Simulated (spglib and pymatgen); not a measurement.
**TiTl₅F₉ structure problem**

Space group Pmc2₁ (No. 26); a = 7.7770 Å, b = 10.9441 Å, c = 6.6851 Å, α = 90.00°, β = 90.00°, γ = 90.00°

```
atom  site  symmetry       x       y       z
----  ----  --------  ------  ------  ------
Ti      2a       m..  0.0000  0.2470  0.9992
Tl      4c         1  0.2638  0.5813  0.0380
Tl      2b       m..  0.5000  0.7484  0.4684
Tl      4c         1  0.2661  0.0820  0.4526
F       2a       m..  0.0000  0.0919  0.1184
F       4c         1  0.1744  0.2980  0.1767
F       2b       m..  0.5000  0.0308  0.1702
F       2b       m..  0.5000  0.5105  0.3046
F       4c         1  0.1729  0.1951  0.8195
F       2a       m..  0.0000  0.5984  0.3789
F       2b       m..  0.5000  0.2483  0.5456
```

Primitive lattice vectors (Å):
```
 7.7770   0.0000   0.0000
 0.0000  10.9441   0.0000
 0.0000   0.0000   6.6851
```

Task: Compute the reciprocal basis b1, b2, b3 (a_i·b_j = 2π δ_ij).

Result: rows in 1/Å:
```
0.8079  0.0000  0.0000
0.0000  0.5741  0.0000
0.0000  0.0000  0.9399
```

Zone volume 0.4360 Å⁻³.

Task: Reduce the Γ-centred 6×4×8 Monkhorst–Pack mesh by symmetry and time reversal: how many points are left?

Result: 60 of 192.

Structure: Materials Project mp-1101020, relaxed with DFT. Analysis: spglib and pymatgen, 0.01 Å.
